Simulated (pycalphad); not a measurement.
# Effect of Ta content in Al-Ta

CALPHAD calculation (pycalphad, COST 507 light-alloy database (1999)), 1 atm. No gas phase is included, though pure Al would boil below 2932 K. The data set is of 1999 and partly superseded. Phase fractions are per mole of atoms. Diffusion is slow at the low end, where real alloys seldom reach equilibrium.

```
alloy              liquidus (K)  first solid  solidus (K)            phases at 500 K
-----------------  ------------  -----------  -----------  -------------------------
Al-10.25Ta (at.%)          1804    AL3M_D022          934   fcc 0.59, AL3M_D022 0.41
Al-41Ta (at.%)             1835     AL3TA2_H         1820  AL3TA2_L 0.95, SIGMA 0.05
Al-61.5Ta (at.%)           2229        SIGMA         1899                 SIGMA 1.00
Al-82Ta (at.%)             2932          bcc         2270       SIGMA 0.67, bcc 0.33
```

Database names, with the compositions (at.%) that they take in these runs: AL3M_D022: Al 75 Ta 25; AL3TA2_H: Al 60 Ta 40; SIGMA: Ta 57-73 Al 27-43; AL3TA2_L: Al 60 Ta 40.
